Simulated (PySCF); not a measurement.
Gas-phase reaction: 2 GaH + CH4 → 2 GaH3 + C

Computed with PySCF and rigid-rotor harmonic-oscillator thermochemistry at 1 bar. † marks an energy on the PBE0/def2-TZVP geometry and frequencies. MP2 freezes the core. Open shells (unrestricted): C (multiplicity 3, electronic degeneracy 9); the rest are closed-shell singlets. Spin-orbit splitting is ignored; it lowers the true energy and changes the entropy of C. Ga: all electrons, no relativistic terms. GaH, GaH3: computed as isolated molecules; such fragments, hydroxides, amides, oligomers or adducts are transient or little studied in the gas. MP2 isn't extrapolated to the basis-set limit; its ΔH°(298 K) is 606.5 kJ in def2-SVP and 612.0 kJ in def2-TZVPP. The harmonic model lacks anharmonicity and excited electronic states, which grow with temperature; levels with a mode under 35 cm⁻¹ are left out.

ΔH° and ΔS° at 298 K: HF/def2-TZVP† 467 kJ, 9 J/K; MP2/def2-TZVPP† 612 kJ, 9 J/K; PBE/def2-TZVP† 687 kJ, 9 J/K; r2SCAN/def2-TZVP† 619 kJ, 9 J/K; LDA/def2-TZVP† 719 kJ, 9 J/K.

### Question
With the heat capacities included, give log10 K (1 bar) at 600, 800, 1000, 1200, 1400 K from HF/def2-TZVP†, MP2/def2-TZVPP†, PBE/def2-TZVP†, r2SCAN/def2-TZVP†, LDA/def2-TZVP†.

### Answer
| T (K) | HF/def2-TZVP† | MP2/def2-TZVPP† | PBE/def2-TZVP† | r2SCAN/def2-TZVP† | LDA/def2-TZVP† |
|---|---|---|---|---|---|
| 600 | -40.0 | -52.6 | -59.2 | -53.2 | -61.9 |
| 800 | -29.7 | -39.1 | -44.1 | -39.6 | -46.1 |
| 1000 | -23.5 | -31.0 | -34.9 | -31.4 | -36.6 |
| 1200 | -19.3 | -25.5 | -28.8 | -25.9 | -30.2 |
| 1400 | -16.2 | -21.6 | -24.4 | -21.9 | -25.6 |
